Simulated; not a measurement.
**2H-HfI2 monolayer in a perpendicular field**

What dipole does a perpendicular field induce in the 2H-HfI2 monolayer, and does the gap follow? A positive field points along +c.

Program: an electronic-structure code. Level of theory: plane-wave DFT, PBE-D3(BJ), built-in PAW. Results are calculated unless marked as measured.

## Step 1: Starting point

The cell holds 3 atoms: 2 I and 1 Hf. Its edges and angles: a = 4.049 Å, b = 4.049 Å, c = 38.988 Å, α = 90.0°, β = 90.0°, γ = 120.0°. Vacuum lies along c.

## Step 2: Relaxing the slab

The starting cell is a guess, so the in-plane lattice and the atoms are relaxed first, with the slab cut off from its images along the normal.

The input, input.yaml:

```yaml
crystal:
  lattice:
    - [4.0491, 0.0, 0.0]
    - [-2.02455, 3.5066234625, 0.0]
    - [0.0, 0.0, 38.9875736865]
  atoms:
    - { symbol: I, position: [0.3333333333, 0.6666666667, 0.4488609663] }
    - { symbol: Hf, position: [0.0, 0.0, 0.5] }
    - { symbol: I, position: [0.3333333333, 0.6666666667, 0.5511390337] }
  periodic: [true, true, false]
kpoints:
  mp_grid: { grid: [12, 12, 1] }
hamiltonian:
  xc: pbe
  dispersion: d3bj
scf:
  occupations: { method: fermi_dirac, width: 0.05 }
  convergence: { dr2_threshold: 1.0e-09 }
relax:
  f_tol: 0.004
  max_steps: 90
  cell: {}
output:
  write_potential: true
  write_density: true
  volumetric_format: npy
```

The run is started by

```
dft run input.yaml --threads 2 --pin off --max-ram 3072MiB --backend cpu --events-out ev --progress --plain --runs-dir out
```

Numbers of over 12 decimals in the logs are rounded to 6 here.

Output:

```text
Warning: relax.cell: scf.convergence.dr2_threshold = 1e-9 eV is looser than the 1.53333299007e-10 eV advised for a relaxation that steers and ends on the stress (1e-10 eV for each atom of the cell: 3, times the square of relax.cell.stress_2d_tol = 0.05 N/m over 14.0 Å (the atoms' height at the walk's start and 5 Å past either face), 3.575e-2 GPa, over a crystal's default 0.05). What an SCF threshold leaves in a stress goes as its square root, and in the free energy as the threshold itself, and one threshold admits the most on a small cell: [figures from the program's tests cut] Set scf.convergence.dr2_threshold to 1.53333299007e-10 eV or tighter. [rest of the remark cut]
Engine: dft, x86_64-unknown-linux-gnu
Pseudopotentials: kind: paw
Pseudopotential: I, paw, valence charge 17, recommended cutoff 420 eV (normal), I.paw
Pseudopotential: Hf, paw, valence charge 26, recommended cutoff 420 eV (normal), Hf.paw
Functional definition: PBE
  parameter kappa = 0.804
  parameter beta = 0.066725
  exchange = pbe_x(kappa = kappa, mu = beta*pi^2/3)
  correlation = pbe_c(beta = beta)
Crystal: 3 atoms, lattice volume = 553.572 Å³
Basis set: ecut = 420 eV, 10835 PW (Γ), exchange–correlation on 60×60×540 points (8 copies of the dense FFT grid, shifted against one another)
Bands: 36, of which v1, the nominal top of the filled ones, is band 30 counted from 1 (29 counted from 0)
Symmetry: 12 space group operations
Space group: P-6m2 (ITA 187), of the structure as read, at distance tolerance 8.2e-5 Å
k-points: 19 of 144 (time reversal used)
Non-local potential: I, projectors of the file, l = 0: 2, l = 1: 2, l = 2: 2, l = 3: 2
Non-local potential: Hf, projectors of the file, l = 0: 3, l = 1: 2, l = 2: 2, l = 3: 3
PAW form: soft (Blöchl's): semilocal exchange-correlation on the pseudo side does not see the compensation charge
PAW one-centre angular grid: I, 590 points (default); XC on 64 Gauss nodes
PAW one-centre angular grid: Hf, 590 points (default); XC on 64 Gauss nodes
Initial density: superposition of atomic densities (neutral atoms: chi_scale 0, normalization atom), corrected by the library's trained network
Initial wavefunctions: pseudopotential atomic-orbital guess
Functional: x = pbe(κ = 0.804, μ = 0.219515), c = pbe(β = 0.066725)
SCF iter   1: F=—  HF=-30749.487321 eV  |F-HF|=—  |Δ(HF+E_count)|=         —  Δρ=1.29e-3  dr2=5.84e-3  ethr=1.77e-3  ⟨swp⟩=15.4  Hψ=4169  notcnv=0
preconditioner: auto → Resta (q_TF=auto, 1.884 Å⁻¹)  ε∞=1.6  [insulator: Δε(μ)=0.807 eV  Ē_g=11.421 eV  σ=0.050 eV  W_gap=1.00  n_scr=64 (ndim 8)  ℏωp=8.9 eV  f_vac=0.799  D(μ)=0.00/eV (n_scr^D=0)  ε∞_Penn≈1.6  vacuum switching on, ρ_ref=9.5e-3 e/Å³]
SCF iter   2: F=—  HF=-30749.493551 eV  |F-HF|=—  |Δ(HF+E_count)|=   6.23e-3  Δρ=6.51e-4  dr2=1.57e-3  ethr=9.73e-6  ⟨swp⟩=3.7  Hψ=1966  notcnv=0  defer=2
SCF iter   3: F=—  HF=-30749.496073 eV  |F-HF|=—  |Δ(HF+E_count)|=   2.52e-3  Δρ=1.94e-4  dr2=1.16e-3  ethr=2.61e-6  ⟨swp⟩=3.3  Hψ=1470  notcnv=0  defer=2
SCF iter   4: F=—  HF=-30749.495897 eV  |F-HF|=—  |Δ(HF+E_count)|=   1.77e-4  Δρ=7.59e-5  dr2=5.00e-5  ethr=1.94e-6  ⟨swp⟩=2.8  Hψ=982  notcnv=0  defer=2
SCF iter   5: F=—  HF=-30749.495917 eV  |F-HF|=—  |Δ(HF+E_count)|=   2.08e-5  Δρ=3.25e-5  dr2=1.22e-5  ethr=8.33e-8  ⟨swp⟩=3.4  Hψ=1435  notcnv=0  defer=2
SCF iter   6: F=—  HF=-30749.495919 eV  |F-HF|=—  |Δ(HF+E_count)|=   1.51e-6  Δρ=1.14e-5  dr2=6.46e-7  ethr=2.03e-8  ⟨swp⟩=2.8  Hψ=1122  notcnv=0  defer=2
SCF iter   7: F=—  HF=-30749.495940 eV  |F-HF|=—  |Δ(HF+E_count)|=   2.06e-5  Δρ=4.31e-6  dr2=8.46e-8  ethr=1.08e-9  ⟨swp⟩=3.3  Hψ=1370  notcnv=0  defer=2
SCF iter   8: F=—  HF=-30749.495940 eV  |F-HF|=—  |Δ(HF+E_count)|=   4.28e-7  Δρ=1.47e-6  dr2=7.47e-9  ethr=1.41e-10  ⟨swp⟩=2.8  Hψ=1110  notcnv=0  defer=2
SCF iter   9: F=-30749.495940 eV  HF=-30749.495940 eV  |F-HF|=1.91e-9  |Δ(HF+E_count)|=   7.25e-8  Δρ=3.17e-7  dr2=4.26e-10  ethr=1.67e-12  ⟨swp⟩=10.2  Hψ=5509  notcnv=0
SCF 1 converged in 9 iterations: F = -30749.495940 eV  dr2 = 4.26e-10
  greatest PAW one-centre occupation: 0.999 electrons in one spin orbital (limit 2), on the I atom at site 0 (counted from 0), in its partial waves of l = 2
relax step   1: F+E_penalty+E_count = -30749.49594000 eV  Δ(F+E_penalty+E_count) = +0.000e0 eV  max|allowed force component| = 9.760e-1 eV/Å  Δτ_max = 0.0000 Å  P = -6.501 N/m  Ω = 553.572 Å³  fix = [c, alpha, beta]  reactions: c -0.000 N/m  (9 SCF iters, accepted)
Crystal: 3 atoms, lattice volume = 500.894 Å³
Basis set: ecut = 420 eV, 9827 PW (Γ), exchange–correlation on 60×60×540 points (8 copies of the dense FFT grid, shifted against one another)
Initial density: handed on by an earlier stage of this run
Initial wavefunctions: those handed on with the density
iter 1 solved again at ethr=9.82e-4 eV; its pass at ethr=3.10e-3 eV (dr2=5.89e-1 eV) is discarded
SCF iter   1: F=—  HF=-30750.075333 eV  |F-HF|=—  |Δ(HF+E_count)|=         —  Δρ=5.99e-3  dr2=5.93e-1  ethr=9.82e-4  ⟨swp⟩=1.9  Hψ=4986  notcnv=0
preconditioner: auto → Resta (q_TF=auto, 1.916 Å⁻¹)  ε∞=1.6  [insulator: Δε(μ)=1.075 eV  Ē_g=11.917 eV  σ=0.050 eV  W_gap=1.00  n_scr=52 (ndim 8)  ℏωp=9.4 eV  f_vac=0.804  D(μ)=0.00/eV (n_scr^D=0)  ε∞_Penn≈1.6  vacuum switching on, ρ_ref=1.0e-2 e/Å³]
SCF iter   2: F=—  HF=-30750.024290 eV  |F-HF|=—  |Δ(HF+E_count)|=   5.10e-2  Δρ=3.28e-3  dr2=2.88e-1  ethr=9.82e-4  ⟨swp⟩=6.1  Hψ=1721  notcnv=0  defer=1
SCF iter   3: F=—  HF=-30749.966560 eV  |F-HF|=—  |Δ(HF+E_count)|=   5.77e-2  Δρ=1.32e-3  dr2=5.67e-3  ethr=4.80e-4  ⟨swp⟩=4.6  Hψ=1356  notcnv=0  defer=10
SCF iter   4: F=—  HF=-30749.966001 eV  |F-HF|=—  |Δ(HF+E_count)|=   5.59e-4  Δρ=4.03e-4  dr2=5.89e-4  ethr=9.45e-6  ⟨swp⟩=3.2  Hψ=1455  notcnv=0  defer=10
SCF iter   5: F=—  HF=-30749.965871 eV  |F-HF|=—  |Δ(HF+E_count)|=   1.30e-4  Δρ=1.67e-4  dr2=1.07e-4  ethr=9.81e-7  ⟨swp⟩=2.7  Hψ=1343  notcnv=0  defer=10
SCF iter   6: F=—  HF=-30749.965875 eV  |F-HF|=—  |Δ(HF+E_count)|=   4.01e-6  Δρ=4.93e-5  dr2=7.40e-6  ethr=1.78e-7  ⟨swp⟩=3.8  Hψ=1647  notcnv=0  defer=10
SCF iter   7: F=—  HF=-30749.965905 eV  |F-HF|=—  |Δ(HF+E_count)|=   3.02e-5  Δρ=9.44e-6  dr2=2.22e-7  ethr=1.23e-8  ⟨swp⟩=2.9  Hψ=1174  notcnv=0  defer=10
SCF iter   8: F=—  HF=-30749.965921 eV  |F-HF|=—  |Δ(HF+E_count)|=   1.61e-5  Δρ=2.24e-6  dr2=1.22e-8  ethr=3.69e-10  ⟨swp⟩=3.1  Hψ=1438  notcnv=0  defer=10
SCF iter   9: F=-30749.965921 eV  HF=-30749.965921 eV  |F-HF|=2.22e-10  |Δ(HF+E_count)|=   2.25e-8  Δρ=4.84e-7  dr2=8.84e-10  ethr=1.67e-12  ⟨swp⟩=13.1  Hψ=5626  notcnv=0
SCF 2 converged in 9 iterations: F = -30749.965921 eV  dr2 = 8.84e-10
[...]
SCF iter   2: F=—  HF=-30750.077062 eV  |F-HF|=—  |Δ(HF+E_count)|=   8.98e-3  Δρ=1.38e-3  dr2=4.65e-3  ethr=5.98e-5  ⟨swp⟩=3.5  Hψ=1239  notcnv=0
SCF iter   3: F=—  HF=-30750.076783 eV  |F-HF|=—  |Δ(HF+E_count)|=   2.79e-4  Δρ=3.94e-4  dr2=4.17e-4  ethr=7.74e-6  ⟨swp⟩=2.9  Hψ=1174  notcnv=0
SCF iter   4: F=—  HF=-30750.076643 eV  |F-HF|=—  |Δ(HF+E_count)|=   1.40e-4  Δρ=1.73e-4  dr2=1.74e-4  ethr=6.95e-7  ⟨swp⟩=3.0  Hψ=1495  notcnv=0
SCF iter   5: F=—  HF=-30750.076642 eV  |F-HF|=—  |Δ(HF+E_count)|=   9.98e-7  Δρ=7.93e-5  dr2=1.02e-4  ethr=2.90e-7  ⟨swp⟩=3.5  Hψ=1440  notcnv=0
SCF iter   6: F=—  HF=-30750.076642 eV  |F-HF|=—  |Δ(HF+E_count)|=   6.61e-8  Δρ=2.45e-5  dr2=4.94e-6  ethr=1.70e-7  ⟨swp⟩=2.3  Hψ=827  notcnv=0
SCF iter   7: F=—  HF=-30750.076672 eV  |F-HF|=—  |Δ(HF+E_count)|=   2.99e-5  Δρ=6.50e-6  dr2=1.86e-7  ethr=8.23e-9  ⟨swp⟩=3.6  Hψ=1499  notcnv=0
SCF iter   8: F=—  HF=-30750.076672 eV  |F-HF|=—  |Δ(HF+E_count)|=   8.48e-8  Δρ=2.04e-6  dr2=2.35e-8  ethr=3.10e-10  ⟨swp⟩=3.0  Hψ=1444  notcnv=0
SCF iter   9: F=-30750.076672 eV  HF=-30750.076672 eV  |F-HF|=9.46e-11  |Δ(HF+E_count)|=   1.72e-9  Δρ=3.88e-7  dr2=8.14e-10  ethr=1.67e-12  ⟨swp⟩=11.1  Hψ=6446  notcnv=0
SCF 3 converged in 9 iterations: F = -30750.076672 eV  dr2 = 8.14e-10
relax step   3: F+E_penalty+E_count = -30750.07667199 eV  Δ(F+E_penalty+E_count) = -1.108e-1 eV  max|allowed force component| = 3.380e-3 eV/Å  Δτ_max = 0.1321 Å  P = +0.307 N/m  Ω = 463.782 Å³  energy of the carried Pulay correction = +2.066e-3 eV  fix = [c, alpha, beta]  reactions: c +0.000 N/m  (9 SCF iters, accepted)
[...]
relax step   4: F+E_penalty+E_count = -30750.07725104 eV  Δ(F+E_penalty+E_count) = -5.790e-4 eV  max|allowed force component| = 1.679e-2 eV/Å  Δτ_max = 0.0046 Å  P = -0.119 N/m  Ω = 468.001 Å³  energy of the carried Pulay correction = +1.961e-3 eV  fix = [c, alpha, beta]  reactions: c -0.000 N/m  (8 SCF iters, accepted)
[...]
relax step   5: F+E_penalty+E_count = -30750.07737191 eV  Δ(F+E_penalty+E_count) = -1.209e-4 eV  max|allowed force component| = 2.096e-3 eV/Å  Δτ_max = 0.0006 Å  P = -0.011 N/m  Ω = 467.145 Å³  energy of the carried Pulay correction = +1.983e-3 eV  fix = [c, alpha, beta]  reactions: c -0.000 N/m  (7 SCF iters, accepted)
Basis set: ecut = 420 eV, 9191 PW (Γ), exchange–correlation on 50×50×540 points (8 copies of the dense FFT grid, shifted against one another)
Initial wavefunctions: pseudopotential atomic-orbital guess (no wavefunctions were taken with the density)
iter 1 solved again at ethr=7.61e-7 eV; its pass at ethr=3.10e-3 eV (dr2=4.57e-4 eV) is discarded
SCF iter   1: F=—  HF=-30750.075466 eV  |F-HF|=—  |Δ(HF+E_count)|=         —  Δρ=5.38e-5  dr2=1.81e-6  ethr=7.61e-7  ⟨swp⟩=5.7  Hψ=7336  notcnv=0
preconditioner: auto → Resta (q_TF=auto, 1.938 Å⁻¹)  ε∞=1.7  [insulator: Δε(μ)=0.778 eV  Ē_g=11.856 eV  σ=0.050 eV  W_gap=1.00  n_scr=24 (ndim 8)  ℏωp=9.7 eV  f_vac=0.797  D(μ)=0.00/eV (n_scr^D=0)  ε∞_Penn≈1.7  vacuum switching on, ρ_ref=1.0e-2 e/Å³]
SCF iter   2: F=—  HF=-30750.075488 eV  |F-HF|=—  |Δ(HF+E_count)|=   2.24e-5  Δρ=3.38e-5  dr2=2.19e-6  ethr=3.02e-9  ⟨swp⟩=3.8  Hψ=1734  notcnv=0
SCF iter   3: F=—  HF=-30750.075489 eV  |F-HF|=—  |Δ(HF+E_count)|=   1.31e-7  Δρ=1.61e-5  dr2=5.53e-7  ethr=3.02e-9  ⟨swp⟩=2.7  Hψ=1299  notcnv=0
SCF iter   4: F=—  HF=-30750.075489 eV  |F-HF|=—  |Δ(HF+E_count)|=   2.78e-7  Δρ=8.04e-6  dr2=4.17e-7  ethr=9.21e-10  ⟨swp⟩=3.1  Hψ=1132  notcnv=0
SCF iter   5: F=—  HF=-30750.075489 eV  |F-HF|=—  |Δ(HF+E_count)|=  1.93e-10  Δρ=2.84e-6  dr2=1.97e-8  ethr=6.95e-10  ⟨swp⟩=2.5  Hψ=976  notcnv=0
SCF iter   6: F=-30750.075489 eV  HF=-30750.075489 eV  |F-HF|=1.13e-9  |Δ(HF+E_count)|=   1.46e-8  Δρ=7.82e-7  dr2=7.59e-10  ethr=1.67e-12  ⟨swp⟩=14.7  Hψ=6653  notcnv=0
SCF 6 converged in 6 iterations: F = -30750.075489 eV  dr2 = 7.59e-10
relax step   6: F+E_penalty+E_count = -30750.07548886 eV  Δ(F+E_penalty+E_count) = +1.883e-3 eV  max|allowed force component| = 1.563e-3 eV/Å  Δτ_max = 0.0000 Å  P = -0.017 N/m  Ω = 467.145 Å³  fix = [c, alpha, beta]  reactions: c -0.000 N/m  stress off target by 1.66e-2 N/m on what of the cell is left free  SCF on the basis re-selected at this cell (its energy is not comparable with the rows above)  (6 SCF iters)
basis re-selected at this cell: Δ(F+E_penalty+E_count) = +1.883e-3 eV, ΔP = -0.006 N/m vs the last step (what re-selecting the basis moved, of the pressure what is left beyond the Pulay correction that the steps carried, after the strain that the cell walked since its last selection, with what the two solves' SCF thresholds leave and, on support functions, any second-order correction that the steps lacked; it is no measure of the basis error at this ecutwfc). The dense FFT grid was sized anew with the basis: this SCF ran on 25×25×270 points, the steps before it on 30×30×270, so part of this shift can come from that change (see relax.cell in the input reference). [rest of the remark cut]
WARN: The output density's exchange-correlation potential varies sharply where the density is thin. Do not read a vacuum level from v_tot or v_xc, or from such a field of the output density. On a cell that repeats whose density bears no net charge and no dipole along the vacuum's axis use v_es (v_loc + v_h of the components); under efield.dipole_correction with no amplitude use v_es + v_field, which holds any externa [...]
SCF converged after 6 iterations
Free energy (F): -30750.075489 eV
Harris-Foulkes:  -30750.075489 eV  (|F-HF|=1.13e-9)
Internal energy: -30750.075458 eV  (E = F + TS)
E sigma→0 (E₀):  -30750.075473 eV
Entropy (-TS):   -0.000031 eV (-0.010 meV/atom)
Fermi energy:    -2.865081 eV
--- Per-component energies (eV) ---
  E_band       = -1742.217723
  E_kinetic    = 801.461740
  E_local      = -225821.056556  (includes V_loc(G=0)·N_el)
  E_nonlocal   = -1426.216764
  E_hartree    = 112316.368642
  E_xc         = -555.717100
  E_vxc        = -523.209406  (∫ρ·V_xc dr)
  E_paw        = -16558.645565  (= ΣΔE_a)
  E_vpaw       = 594.065110  (= ΣTr[D̂ρ^β])
  E_aug_tail   = -0.000002  (compensation charges beyond the density's cutoff)
  E_ewald      = 100494.636862
  E_disp       = -0.906714  (pairwise vdW)
  E_smearing   = -0.000031  (= −TS)
  E_closure    = -0.000000  (closes the sum)
  Σ components = -30750.075489   (vs F -30750.075489, Δ=0.00e0)
--- Forces (eV/Å), atoms counted from 1 ---
  atom   1  I     -0.00000000     0.00000000     0.00156278
  atom   2  Hf     0.00000000    -0.00000000    -0.00000000
  atom   3  I      0.00000000     0.00000000    -0.00156278
  max |Σ_I F_I| component: 4.63e-18 eV/Å
--- 2D stress c σ (N/m, compression-positive) ---
       -0.016556      -0.000000       0.000000
        0.000000      -0.016556       0.000000
        0.000000       0.000000      -0.000000
  P = ½ c Tr σ = -0.0166 N/m
--- Band table (eV; the first three rows and the last of 19) ---
  k-point 0: bands = [... 26 lower, -6.1701, -5.7923, -5.7923, -3.9289, -1.8250, -1.8250, -1.5618, -1.5618, ... 2 higher]
  k-point 1: bands = [... 26 lower, -6.1830, -6.1081, -5.9235, -3.8969, -2.0413, -1.8100, -1.6273, -1.4226, ... 2 higher]
  k-point 2: bands = [... 26 lower, -6.8302, -6.2397, -6.2281, -3.8953, -2.3197, -1.7141, -1.6346, -1.1045, ... 2 higher]
  k-point 18: bands = [... 26 lower, -8.4408, -8.3405, -7.3502, -3.2017, -1.5788, -1.5096, -0.6328, -0.4563, ... 2 higher]
  the weakly bound empty levels are not read free of the cell's end (no_gap_told)
--- Relaxed structure (5 steps of the walk, 5 accepted, 1 SCFs on fresh bases) ---
  F+E_penalty+E_count = -30750.07548886 eV   max|allowed force component| = 1.563e-3 eV/Å   (the final SCF, on the basis selected at the relaxed cell)
  cell:  # Å, volume = 467.1447 Å³
    - [3.719609, -1.8290431325616968e-17, 0]
    - [-1.859804, 3.221276, 0]
    - [0, 0, 38.9875736865]
  atoms:
    - { symbol: I, position: [0.333333, 0.666667, 0.449942] }
    - { symbol: Hf, position: [0, -2.878355989888598e-17, 0.500000] }
    - { symbol: I, position: [0.333333, 0.666667, 0.550058] }
```

Elapsed: 29 s, on 2 threads of AMD EPYC 9R45, shared host; peak memory 0.92 GiB.

Relaxation path:

```csv
step,energy less that of the first step (eV),largest force component (eV/Å),volume (Å³)
1,0.0000,0.9760,553.57
2,-0.4700,0.5716,500.89
3,-0.5807,0.0034,463.78
4,-0.5813,0.0168,468.00
5,-0.5814,0.0021,467.14
6*,-0.5795,0.0016,467.14
```

Relaxation steps marked * repeat the geometry before them on a plane-wave basis chosen anew for their cell, so energy and pressure can jump there.

Forces are held to the 12 operations that the run works with; a distortion that breaks them can't arise in this run.

```csv
cell as run,before,after,change
a (Å),4.049,3.720,-8.1 %
b (Å),4.049,3.720,-8.1 %
```

The atoms that moved most (Å, along periodic axes as changes of fractional coordinates times the final cell, across vacuum about the mean position):

```csv
atom,dx,dy,dz,length
I1,0.000,0.000,0.042,0.042
I3,0.000,0.000,-0.042,0.042
```

Final coordinates:

```xyz
3
Lattice="3.7196 0.0000 0.0000 -1.8598 3.2213 0.0000 0.0000 0.0000 38.9876" Properties=species:S:1:pos:R:3
I     0.0000    2.1475   17.5422
Hf    0.0000    0.0000   19.4938
I     0.0000    2.1475   21.4454
```

The lattice constant a goes from 4.049 to 3.720 Å.

(Part 1 of 2 ends here.)

[Logs are printed without paths, hosts, clocks, repeated set-up lines and the standing remarks that a program may print on its own settings, such as how far it seeks lower states.]

[Hosts, paths, dates, database ids (printed as entryN), source tags and the programs' standing remarks are cut or masked in the printed files.]

[Maps of the electrostatic potential energy from the program leave out the sawtooth potential of an applied field or a dipole correction, so their vacuum need not be flat; planar profiles and work functions include it.]
